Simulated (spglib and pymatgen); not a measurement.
## CaRhO$_{3}$ structure problem

Input:

```yaml
crystal:
  lattice:
    - [5.58872, 0.00000, 0.00000]
    - [0.00000, 7.62859, 0.00000]
    - [0.00000, 0.00000, 5.30813]
  atoms:
    - { symbol: Ca, position: [0.56420, 0.25000, 0.51839] }
    - { symbol: Ca, position: [0.43580, 0.75000, 0.48161] }
    - { symbol: Ca, position: [0.93580, 0.75000, 0.01839] }
    - { symbol: Ca, position: [0.06420, 0.25000, 0.98161] }
    - { symbol: Rh, position: [0.00000, 0.00000, 0.50000] }
    - { symbol: Rh, position: [0.50000, 0.00000, 0.00000] }
    - { symbol: Rh, position: [0.50000, 0.50000, 0.00000] }
    - { symbol: Rh, position: [0.00000, 0.50000, 0.50000] }
    - { symbol: O, position: [0.96588, 0.25000, 0.39747] }
    - { symbol: O, position: [0.03412, 0.75000, 0.60253] }
    - { symbol: O, position: [0.53412, 0.75000, 0.89747] }
    - { symbol: O, position: [0.46588, 0.25000, 0.10253] }
    - { symbol: O, position: [0.80216, 0.05121, 0.80758] }
    - { symbol: O, position: [0.19784, 0.94879, 0.19242] }
    - { symbol: O, position: [0.69784, 0.94879, 0.30758] }
    - { symbol: O, position: [0.30216, 0.05121, 0.69242] }
    - { symbol: O, position: [0.30216, 0.44879, 0.69242] }
    - { symbol: O, position: [0.69784, 0.55121, 0.30758] }
    - { symbol: O, position: [0.19784, 0.55121, 0.19242] }
    - { symbol: O, position: [0.80216, 0.44879, 0.80758] }
```

**Question.** Find the space group, the conventional cell and the occupied Wyckoff positions.

**Answer.** Orthorhombic, point group mmm, Pearson symbol oP20; the primitive cell holds 20 atoms. Sites, in one of the equivalent choices of origin:

Space group Pnma (No. 62); a = 5.589 Å, b = 7.629 Å, c = 5.308 Å, α = 90.00°, β = 90.00°, γ = 90.00°

```
atom  site  symmetry       x       y       z
----  ----  --------  ------  ------  ------
Ca      4c       .m.  0.0642  0.2500  0.9816
Rh      4b        -1  0.0000  0.0000  0.5000
O       4c       .m.  0.4659  0.2500  0.1025
O       8d         1  0.1978  0.5512  0.1924
```

The structure is the DFT-relaxed one (GGA, GGA+U or r2SCAN) of Materials Project entry mp-1181917. By spglib and pymatgen, symprec 0.01 Å.
